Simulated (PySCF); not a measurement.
Gas-phase reaction: 2 SiH₂ + 2 Cl → 2 SiHCl + H₂

Energies from PySCF, thermal terms from the rigid-rotor harmonic-oscillator model, ideal gas at 1 bar. † marks an energy on the PBE0/def2-TZVP geometry and frequencies; other levels use their own. MP2 and CCSD(T) freeze the core. 6-31G* has spherical d functions here. Open shells (unrestricted): Cl (multiplicity 2, electronic degeneracy 6); the rest are closed-shell singlets. Spin-orbit splitting is ignored; it lowers the true energy and changes the entropy of Cl. B3LYP is the form with VWN-RPA correlation. SiHCl: computed as isolated molecules; such fragments, hydroxides, amides, oligomers or adducts are transient or little studied in the gas. MP2 isn't extrapolated to the basis-set limit; its ΔH°(298 K) is -609.6 kJ in def2-SVP and -680.6 kJ in def2-TZVPP. CCSD(T) isn't extrapolated to the basis-set limit; its ΔH°(298 K) is -577.4 kJ in def2-SVP and -633.7 kJ in def2-TZVPP. The harmonic model lacks anharmonicity and excited electronic states, which grow with temperature; levels with a mode under 35 cm⁻¹ are left out.

ΔH° and ΔS° at 298 K: B3LYP/6-31G* -617 kJ, -117 J/K; B3LYP/def2-TZVP† -640 kJ, -118 J/K; CCSD(T)/def2-TZVPP† -634 kJ, -118 J/K; MP2/def2-TZVPP† -681 kJ, -118 J/K; r2SCAN/def2-TZVP† -681 kJ, -118 J/K; ωB97X-V/def2-TZVP† -658 kJ, -118 J/K.

Q: With the heat capacities included, give log10 K (1 bar) at 500, 600, 1000, 2000, 2500 K from B3LYP/6-31G*, B3LYP/def2-TZVP†, CCSD(T)/def2-TZVPP†, MP2/def2-TZVPP†, r2SCAN/def2-TZVP†, ωB97X-V/def2-TZVP†.

A: 
| T (K) | B3LYP/6-31G* | B3LYP/def2-TZVP† | CCSD(T)/def2-TZVPP† | MP2/def2-TZVPP† | r2SCAN/def2-TZVP† | ωB97X-V/def2-TZVP† |
|---|---|---|---|---|---|---|
| 500 | 58.3 | 60.7 | 60.0 | 64.9 | 64.9 | 62.5 |
| 600 | 47.6 | 49.6 | 49.0 | 53.1 | 53.1 | 51.1 |
| 1000 | 26.1 | 27.3 | 26.9 | 29.4 | 29.4 | 28.2 |
| 2000 | 10.0 | 10.5 | 10.3 | 11.6 | 11.6 | 11.0 |
| 2500 | 6.7 | 7.1 | 7.0 | 8.0 | 8.0 | 7.5 |
